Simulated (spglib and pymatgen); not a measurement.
```cif
data_Ca4Mn2O8
_chemical_formula_sum 'Ca4 Mn2 O8'
_space_group_name_H-M_alt 'I4/mmm'
_space_group_IT_number 139
_space_group_name_Hall '-I 4 2'
_cell_length_a 3.75071
_cell_length_b 3.75071
_cell_length_c 11.90166
_cell_angle_alpha 90.000
_cell_angle_beta 90.000
_cell_angle_gamma 90.000
loop_
_atom_site_label
_atom_site_type_symbol
_atom_site_symmetry_multiplicity
_atom_site_Wyckoff_symbol
_atom_site_fract_x
_atom_site_fract_y
_atom_site_fract_z
_atom_site_occupancy
Ca1 Ca 4 e 0.00000 0.00000 0.35463 1
Mn1 Mn 2 a 0.00000 0.00000 0.00000 1
O1 O 4 e 0.00000 0.00000 0.16378 1
O2 O 4 c 0.00000 0.50000 0.00000 1
```

Problem. Treat the ions as point charges Ca +2, Mn +4, O -2: what are the Madelung potentials and the lattice sum per formula unit?

Solution. Ewald energy -229.35 eV per Ca2MnO4 (-22129 kJ/mol). Potentials: Ca (4e) -21.02 V, Mn (2a) -45.59 V, O (4e) 21.35 V, O (4c) 26.72 V (zero of potential: the cell average). This is the point-charge term alone, without repulsion, polarisation or covalency.

Structure: Materials Project mp-1205312, relaxed with DFT. Worked out with spglib and pymatgen to 0.01 Å.
